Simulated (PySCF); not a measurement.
C4H4OSi, SMILES C#C[SiH](O)C#C.

Geometry: TPSSh-D3(BJ)/def2-SVP. The structure was generated by enumeration, and PubChem lists no compound with its InChIKey, so it may never have been made. The values are those of a single conformer.

Computed with PBE/def2-TZVP run with PySCF.

Symmetry labels are those of the subgroup Cs that the program uses (full group Cs).

Computed valence orbital energies around the gap with their symmetry:
```csv
orbital,symmetry,energy (eV)
HOMO−7,A",-10.55
HOMO−6,A',-9.56
HOMO−5,A',-8.70
HOMO−4,A",-7.92
HOMO−3,A',-7.42
HOMO−2,A',-7.23
HOMO−1,A",-7.18
HOMO,A",-6.99
LUMO,A',-1.91
LUMO+1,A',-1.42
LUMO+2,A",-0.73
LUMO+3,A",-0.29
```
